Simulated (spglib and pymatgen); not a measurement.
**Ca₂SiS₄ in Pnma**

Space group Pnma (No. 62); a = 13.6396 Å, b = 8.1917 Å, c = 6.2185 Å, α = β = γ = 90.00°

```
atom  site  symmetry       x       y       z
----  ----  --------  ------  ------  ------
Ca      4a        -1  0.0000  0.0000  0.0000
Ca      4c       .m.  0.2271  0.7500  0.4860
Si      4c       .m.  0.0936  0.2500  0.4072
S       8d         1  0.1666  0.0436  0.2707
S       4c       .m.  0.0934  0.2500  0.7468
S       4c       .m.  0.4477  0.2500  0.2204
```

The cell is strained by -3 % along [110]; perpendicular directions and fractional coordinates are kept.

### Question
What space group results, and how do the sites split?

### Answer
Monoclinic, point group 2/m (order 4, from 8), Pearson symbol mP28. Sites in one of the equivalent settings:

Space group P2₁/c (No. 14); a = 8.127 Å, b = 6.218 Å, c = 13.340 Å, α = γ = 90.00°, β = 91.54°

```tsv
atom	site	symmetry	x	y	z
Ca	2b	-1	0.5000	0.5000	0.5000
Ca	2a	-1	0.0000	0.0000	0.0000
Ca	4e	1	0.2500	0.0140	0.2729
Si	4e	1	0.2500	0.5928	0.0936
S	4e	1	0.5436	0.2293	0.3334
S	4e	1	0.0436	0.7293	0.1666
S	4e	1	0.2500	0.2532	0.0934
S	4e	1	0.7500	0.2796	0.0523
```

Structure: Materials Project mp-1194033, relaxed with DFT. Worked out with spglib and pymatgen to 0.01 Å.
